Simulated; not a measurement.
A set of related cells and their volume per atom.

Cell A: W (Pm-3n), 8 atoms in the cell; this is a structure built by hand that this text hasn't matched to a measured one; spin state with PBE: run without spin, k-point mesh 10×10×10 on the run's own vectors.
```
W
1.0
    5.07949     0.00000     0.00000
    0.00000     5.07949     0.00000
    0.00000     0.00000     5.07949
W
8
Direct
  0.00000   0.00000   0.00000
  0.50000   0.50000   0.50000
  0.25000   0.00000   0.50000
  0.75000   0.00000   0.50000
  0.50000   0.25000   0.00000
  0.50000   0.75000   0.00000
  0.00000   0.50000   0.25000
  0.00000   0.50000   0.75000
```

Cell B: W (Fd-3m), 6 atoms in the cell; this is a structure built by hand that this text hasn't matched to a measured one; spin state with PBE: run without spin, k-point mesh 12×12×12 on the run's own vectors.
```yaml
crystal:
  lattice:
    - [0.00000, 3.69530, 3.69530]
    - [3.69530, 0.00000, 3.69530]
    - [3.69530, 3.69530, 0.00000]
  atoms:
    - { symbol: W, position: [0.00000, 0.00000, 0.00000] }
    - { symbol: W, position: [0.25000, 0.25000, 0.25000] }
    - { symbol: W, position: [0.62500, 0.12500, 0.62500] }
    - { symbol: W, position: [0.62500, 0.62500, 0.12500] }
    - { symbol: W, position: [0.12500, 0.62500, 0.62500] }
    - { symbol: W, position: [0.62500, 0.62500, 0.62500] }
```

Computed with an electronic-structure code (plane waves, PAW), its PAW set soft_1. Each column's cells are at rest at that level. No structure search was made; lower ones may exist. The meshes named are those of the closing points.

Values (Å³):

```tsv
system	PBE
A	16.38
B	16.82
```

With PBE the value of B exceeds that of A by 0.44 Å³.

The program is a code for electronic structure.
